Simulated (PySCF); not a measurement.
Gas-phase reaction: 3 vinylsilane + 3 C₆H₅ (phenyl) = 3 SiH₃ + 4 C₆H₆

Computed with PySCF (xtb for GFN2) and rigid-rotor harmonic-oscillator thermochemistry at 1 bar. † marks an energy on the PBE0/def2-TZVP geometry and frequencies; other levels use their own. Open shells (unrestricted): C₆H₅ (phenyl) (multiplicity 2), SiH₃ (multiplicity 2); the rest are closed-shell singlets. GFN2 has no spin-polarisation term.

PBE/def2-TZVP† gives ΔH°(298 K) = -394 kJ.

Q: What do GFN2-xTB, ωB97M-V/def2-TZVP†, PBE0/def2-SVP† give?

A: GFN2-xTB: -548 kJ; ωB97M-V/def2-TZVP†: -369 kJ; PBE0/def2-SVP†: -435 kJ. For scale, ΔH°(298 K) is -394 kJ at this level, -369 kJ at ωB97M-V/def2-TZVP†, and runs from -548 to -365 kJ over the 13 levels computed.
